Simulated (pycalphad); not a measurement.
Computed with pycalphad from the COST 507 light-alloy database (1999), at 1 atm. These are 1990s assessments: newer ones move some temperatures and phases. Amounts are mole fractions of atoms. Kinetics are ignored, which matters at the lower temperatures.

Question: Give the equilibrium state of Y-5.553Cu (wt.%) at 550 K.

Answer: hcp, fraction 0.848, with <0.01 Cu wt.%; CUY, fraction 0.152, with 41.7 Cu wt.%.

Question: Give the equilibrium state of Y-5.553Cu (wt.%) at 1500 K.

Answer: hcp, fraction 0.676, with <0.01 Cu wt.%; liquid, fraction 0.324, with 18.0 Cu wt.%.

Database names, with the compositions (at.%) that they take in these runs: CUY: Y 50 Cu 50.
